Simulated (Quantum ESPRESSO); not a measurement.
Input and output of a self-consistent single point for MgSe (Fm-3m, 2 atoms in the cell) (Quantum ESPRESSO)

Computed with LDA (PZ), GBRV 1.5 ultrasoft (LDA) pseudopotentials (plane waves; Quantum ESPRESSO 7.5).

This input was run:

```fortran
&control
    calculation = 'scf',
    prefix = 'mgse',
    outdir = './tmp/',
    pseudo_dir = './',
    tprnfor = .true.,
    tstress = .true.,
/
&system
    ibrav = 0,
    nat = 2,
    ntyp = 2,
    ecutwfc = 40,
    ecutrho = 200,
    occupations = 'smearing',
    smearing = 'fermi-dirac',
    degauss = 0.00147,
/
&electrons
    conv_thr = 1.0d-10,
/
ATOMIC_SPECIES
Mg    24.3050  mg_lda_v1.4.uspp.F.UPF
Se    78.9710  se_lda_v1.uspp.F.UPF
CELL_PARAMETERS angstrom
   0.000000000     2.743650000     2.743650000
   2.743650000     0.000000000     2.743650000
   2.743650000     2.743650000     0.000000000
ATOMIC_POSITIONS crystal
Mg    0.000000000    0.000000000    0.000000000
Se    0.500000000    0.500000000    0.500000000
K_POINTS automatic
8 8 8  0 0 0
```

Output, abridged:

```
     Message from routine setup:
     using ibrav=0 with symmetry is DISCOURAGED, use correct ibrav instead
     G-vector sticks info
     --------------------
     sticks:   dense  smooth     PW     G-vecs:    dense   smooth      PW
     Sum         745     595    187                13371     9505    1687

     bravais-lattice index     =            0
     lattice parameter (alat)  =       7.3323  a.u.
     unit-cell volume          =     278.7486 (a.u.)^3
     number of atoms/cell      =            2
     number of atomic types    =            2
     number of electrons       =        16.00
     number of Kohn-Sham states=           12
     kinetic-energy cutoff     =      40.0000  Ry
     charge density cutoff     =     200.0000  Ry
     scf convergence threshold =      1.0E-10
     mixing beta               =       0.7000
     number of iterations used =            8  plain     mixing
     Exchange-correlation= SLA  PZ   NOGX NOGC
                           (   1   1   0   0   0   0   0)

     crystal axes: (cart. coord. in units of alat)
               a(1) = (   0.000000   0.707107   0.707107 )
               a(2) = (   0.707107   0.000000   0.707107 )
               a(3) = (   0.707107   0.707107   0.000000 )

     reciprocal axes: (cart. coord. in units 2 pi/alat)
               b(1) = ( -0.707107  0.707107  0.707107 )
               b(2) = (  0.707107 -0.707107  0.707107 )
               b(3) = (  0.707107  0.707107 -0.707107 )

     ./mg_lda_v1.4.uspp.F.UPF
     Pseudo is Ultrasoft, Zval = 10.0
     Using radial grid of  821 points,  7 beta functions with:
     Q(r) pseudized with  8 coefficients,  rinner =    1.200   1.200   1.200
                                                       1.200   1.200

     ./se_lda_v1.uspp.F.UPF
     Pseudo is Ultrasoft + core correction, Zval =  6.0
     Using radial grid of  877 points,  6 beta functions with:
     Q(r) pseudized with  8 coefficients,  rinner =    1.300   1.300   1.300
                                                       1.300   1.300

     atomic species   valence    mass     pseudopotential
     Mg               10.00    24.30500     Mg( 1.00)
     Se                6.00    78.97100     Se( 1.00)

     48 Sym. Ops., with inversion, found

   Cartesian axes

     site n.     atom                  positions (alat units)
         1        Mg     tau(   1) = (   0.0000000   0.0000000   0.0000000  )
         2        Se     tau(   2) = (   0.7071068   0.7071068   0.7071068  )

     number of k points=    29  Fermi-Dirac smearing, width (Ry)=  0.0015
                       cart. coord. in units 2pi/alat
        k(    1) = (   0.0000000   0.0000000   0.0000000), wk =   0.0039062
        k(    2) = (   0.0883883   0.0883883  -0.0883883), wk =   0.0312500
        k(    3) = (   0.1767767   0.1767767  -0.1767767), wk =   0.0312500
   [... 26 lines left out ...]

     Dense  grid:    13371 G-vectors     FFT dimensions: (  36,  36,  36)

     Smooth grid:     9505 G-vectors     FFT dimensions: (  30,  30,  30)

     Initial potential from superposition of free atoms

     starting charge      15.6997, renormalised to      16.0000

     Self-consistent Calculation

     iteration #  1     ecut=    40.00 Ry     beta= 0.70
     Davidson diagonalization with overlap
     ethr =  1.00E-02,  avg # of iterations =  5.6

     Threshold (ethr) on eigenvalues was too large:
     Diagonalizing with lowered threshold

     Davidson diagonalization with overlap
     ethr =  9.37E-04,  avg # of iterations =  1.2

     total energy              =    -168.39563079 Ry
     estimated scf accuracy    <       0.15008425 Ry

     iteration #  2     ecut=    40.00 Ry     beta= 0.70
     Davidson diagonalization with overlap
     ethr =  9.38E-04,  avg # of iterations =  2.1

     total energy              =    -168.43428550 Ry
     estimated scf accuracy    <       0.01994009 Ry

     iteration #  3     ecut=    40.00 Ry     beta= 0.70
     Davidson diagonalization with overlap
     ethr =  1.25E-04,  avg # of iterations =  2.0

     total energy              =    -168.43824575 Ry
     estimated scf accuracy    <       0.00052183 Ry

   [... 2 blocks of this kind left out ...]

     iteration #  6     ecut=    40.00 Ry     beta= 0.70
     Davidson diagonalization with overlap
     ethr =  1.79E-09,  avg # of iterations =  3.3

     total energy              =    -168.43831141 Ry
     estimated scf accuracy    <          4.8E-09 Ry

     iteration #  7     ecut=    40.00 Ry     beta= 0.70
     Davidson diagonalization with overlap
     ethr =  2.99E-11,  avg # of iterations =  4.5

     End of self-consistent calculation

          k = 0.0000 0.0000 0.0000 (  1243 PWs)   bands (ev):

   -68.8984 -36.3262 -36.3262 -36.3262  -7.1532   5.7353   5.7353   5.7353
     7.9813  13.1147  13.1147  13.1147

          k = 0.0884 0.0884-0.0884 (  1209 PWs)   bands (ev):

   -68.8984 -36.3266 -36.3262 -36.3262  -7.0249   4.4929   5.6387   5.6387
     8.9907  12.7693  13.3228  13.3228

   [... 27 blocks of this kind left out ...]

     the Fermi energy is     6.8974 ev

!    total energy              =    -168.43831142 Ry
     estimated scf accuracy    <          7.8E-11 Ry
     smearing contrib. (-TS)   =      -0.00000000 Ry
     internal energy E=F+TS    =    -168.43831142 Ry

     The total energy is F=E-TS. E is the sum of the following terms:
     one-electron contribution =    -102.39408698 Ry
     hartree contribution      =      52.52918278 Ry
     xc contribution           =     -45.83030359 Ry
     ewald contribution        =     -72.74310363 Ry

     convergence has been achieved in   7 iterations

     Forces acting on atoms (cartesian axes, Ry/au):

     atom    1 type  1   force =     0.00000000    0.00000000    0.00000000
     atom    2 type  2   force =    -0.00000000   -0.00000000   -0.00000000

     Total force =     0.000000     Total SCF correction =     0.000000

          total   stress  (Ry/bohr**3)                   (kbar)     P=      -32.43
  -0.00022047  -0.00000000  -0.00000000          -32.43       -0.00       -0.00
  -0.00000000  -0.00022047  -0.00000000           -0.00      -32.43       -0.00
  -0.00000000  -0.00000000  -0.00022047           -0.00       -0.00      -32.43

   JOB DONE.
```

The run converged in 7 iterations.

The starting cell has typed, rounded lattice constants, without a prior relaxation at this level. Its lattice was rescaled by up to half a per cent. With a pressure of about -3 GPa the cell is away from its equilibrium volume at this level.
